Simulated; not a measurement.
A thermal frame of MgSe (rock salt), cell Mg32Se32, begun in the crystal structure [in the run: it stayed crystalline; mean temperature 1232 K (target 1170 K); density 3.72 g/cm³, volume +13 % from the start crystal's], from MD with PBE, large-core Se at 1170 K. Level of theory: PBE, large-core Se (plane waves, PAW).

```yaml
plane_wave_cutoff: 420 eV
k-points: Γ only
Fermi-Dirac width: 0.101 eV
spin: not polarised; no spin-orbit coupling
```

A check of the k-sampling: on the last frame of the same run a denser mesh moved the PBE, large-core Se forces by 0.032 eV/Å rms, the static pressure by -0.20 GPa and the free energy by -20 meV/atom.

```xyz
64
Lattice="11.3877 0.0000 0.0000 0.0000 11.3877 0.0000 0.0000 0.0000 11.3877" Properties=species:S:1:pos:R:3:forces:R:3 pbc="T T T"
Mg   -0.6084    0.3115   -0.1180   0.561  -0.192  -0.202
Mg   -0.1198    3.2863    2.5459  -0.048  -1.332   0.475
Mg    2.2199   -0.0537    3.0731   1.054  -0.044  -0.240
Mg    2.5891    3.0357    0.1732   0.508  -0.483   0.167
Se    2.2200   -0.0951   -0.1035   0.675  -0.152   0.093
Se    2.8660    2.5322    2.9132  -0.033   0.479  -0.588
Se   -0.2274   -0.2858    2.8986  -1.102   0.040  -0.992
Se   -0.2469    3.0695   -0.1081   0.011  -1.689   0.345
Mg   -0.4759   -0.3323    5.4983   0.535  -0.132   0.609
Mg    0.1590    2.9002    8.3907  -0.500  -0.297  -0.181
Mg    2.7246   -0.0568    8.6172  -0.429  -0.201  -0.212
Mg    2.8418    2.7963    6.1907  -0.118  -0.369  -0.799
Se    2.6906   -0.1507    5.6323  -0.335   0.180   1.223
Se    2.6637    3.1197    8.7277   0.340  -1.670   0.188
Se   -0.0623   -0.4380    8.5975  -0.350   0.887  -0.142
Se    0.2548    2.4376    5.3918  -1.123   0.382   0.773
Mg   -0.1867    5.5917    0.0838   0.629   0.306   0.142
Mg   -0.0440    8.3163    2.7622   0.164   0.246   0.238
Mg    2.8702    5.3893    3.0798   0.999  -0.040  -0.242
Mg    2.7006    8.6060    0.2818  -0.252  -0.282   0.102
Se    2.8712    5.5936    0.1085   0.035   0.497   0.152
Se    2.9346    8.6306    3.1400   0.277   0.170  -1.006
Se    0.4235    5.6067    2.9199  -1.178   0.798  -0.122
Se   -0.2513    8.0809    0.1395  -0.060   1.236  -0.246
Mg   -0.0292    5.5337    5.5979  -0.246   0.409  -0.079
Mg   -0.5471    8.4604    8.6423   1.468  -0.629   0.051
Mg    2.3529    5.5656    8.7184   0.227  -0.009   0.238
Mg    3.0242    8.0500    5.9306  -1.157   0.383  -0.470
Se    2.5907    5.4060    5.8470   0.413   0.114  -0.070
Se    2.4886    7.9856    8.5616   0.465   1.438   0.061
Se   -0.2645    5.4352    8.8050  -0.326   0.554  -0.987
Se    0.1780    8.3431    5.3945  -0.678   0.088   0.642
Mg    5.2899   -0.0732   -0.5905  -0.595   0.042   1.310
Mg    5.7090    2.6746    3.0135  -0.346   0.773  -0.209
Mg    8.5513    0.1675    3.0605  -0.504  -0.104   0.153
Mg    8.2720    2.9290    0.1363  -0.309  -0.423   0.309
Se    7.8211    0.1664   -0.6497   2.196  -0.455   0.785
Se    8.5401    2.8267    2.8537   0.093  -0.576  -0.255
Se    5.8334    0.1814    3.0834   0.278  -1.145  -0.126
Se    5.3167    2.5101   -0.2550   0.622   0.439  -0.163
Mg    5.1483   -0.2170    5.6298   0.686   0.111  -0.118
Mg    5.9898    2.5059    8.2518  -0.112  -0.040   1.469
Mg    8.5269   -0.7704    8.3612   0.186   0.588   0.354
Mg    8.9966    3.0648    5.8916   0.263  -0.727  -0.593
Se    8.2170   -0.1378    5.9291   0.283   0.504  -0.487
Se    8.6658    2.6225    8.3713  -0.103  -0.461   0.191
Se    5.4096   -0.3957    8.3823  -0.533  -0.036  -1.091
Se    5.4778    2.7806    5.8907  -0.057  -0.252  -0.619
Mg    5.8790    5.7978    0.0974  -0.722  -0.205   0.165
Mg    5.7671    8.8419    2.6345  -0.705  -0.113   0.139
Mg    8.3227    5.8612    2.8520  -0.360   0.047  -0.386
Mg    8.3107    8.9340   -0.1437   0.007  -0.435   0.166
Se    8.5763    5.5686    0.3389  -0.859  -0.145  -0.537
Se    8.3872    8.5995    2.7881  -0.098   0.090   0.125
Se    5.6246    5.6771    3.0976  -0.387  -0.651  -0.734
Se    5.5089    8.4659   -0.0058   0.090   0.559   0.038
Mg    5.7408    5.2971    5.8203   0.159   0.639  -0.068
Mg    5.1357    8.1586    8.4323   0.134   0.384   0.247
Mg    8.5441    4.9920    8.9784  -0.020   1.393   0.014
Mg    8.0495    8.7759    5.6705   0.392  -0.991  -0.144
Se    8.5110    5.3725    5.2179   0.476   0.816   1.521
Se    8.4498    8.0634    8.4486  -0.337   0.661   0.007
Se    6.1094    5.8648    8.8826  -0.487  -1.463  -0.457
Se    5.5687    7.9896    5.8040   0.245   0.491   0.074
```

| Quantity | Value |
|---|---|
| free energy on this k-sampling (the code's own zero, frozen cores included) | -144130.8 eV |
| static pressure (no kinetic part) | -0.69 GPa |
| rms force component | 0.600 eV/Å |
| largest force | 2.38 eV/Å on atom 37 |
| Kohn-Sham gap at the supercell's Γ point | 1.40 eV |

Static stress tensor (GPa, compression positive):
```
-1.09   0.14   0.31
 0.14   0.17  -0.07
 0.31  -0.07  -1.14
```
